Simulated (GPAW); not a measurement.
Band structure of TiP4W3 (P1, 8 atoms in the cell).

```xyz
8
Lattice="5.7523 0.0000 0.0000 0.0000 3.2802 0.0000 -0.0205 0.0000 6.2990" Properties=species:S:1:pos:R:3 pbc="T T T"
Ti     2.9278     1.6266     4.3903
P      3.9368     1.6269     0.4245
P      1.1087     1.6373     2.7426
P      1.7404     0.0093     5.8620
P      4.7107    -0.0129     3.5448
W      0.0056     1.6513     5.0808
W      2.8036     0.0370     1.9787
W      5.6937    -0.0151     1.1725
```

Computed with PBEsol, GPAW PAW datasets PBEsol (made by gpaw-setup) (plane waves; GPAW).

Settings: mode = pw; ecut = 800 eV; xc = PBEsol; kpts = 3 5 3; mesh shift (steps) = 0 0 0; occupations.name = methfessel-paxton; occupations.width = 0.272 eV; occupations.order = 0; nbands = -14; convergence.density = 1e-05 e/electron; symmetry.symmorphic = false; symmetry.tolerance = 0.0005; maxiter = 100; bandpath_npoints = 40.

The starting cell comes from a database of computed structures (which also holds hypothetical and non-ambient phases and stackings), without a prior relaxation at this level. Its atoms were displaced at random from the sites of space group no. 6. Spin-orbit coupling is off. Spin polarisation is off, so a magnetic state, if there is one, cannot be reached.

Levels in eV from the Fermi level, bands 34 to 41:
```tsv
point	34	35	36	37	38	39	40	41
Γ	-0.91	-0.71	-0.59	-0.44	-0.07	0.00	0.86	1.22
Y	-1.68	-1.29	-1.04	-0.73	-0.33	0.23	0.84	1.03
H	-1.67	-1.28	-0.66	-0.59	-0.06	0.69	1.06	1.10
C	-1.67	-1.28	-0.66	-0.59	-0.06	0.69	1.06	1.10
E	-1.81	-1.39	-1.02	0.61	0.80	0.97	1.04	2.14
M1	-1.81	-1.39	-1.02	0.61	0.80	0.97	1.04	2.14
A	-2.18	-1.52	-1.41	1.17	1.21	1.38	1.45	2.22
X	-1.65	-0.99	-0.53	-0.37	0.22	0.71	0.95	1.65
D	-2.29	-1.36	-1.00	0.11	0.18	1.00	1.06	2.17
```

Bands cross the Fermi level along this path, so the cell is metallic at this level.
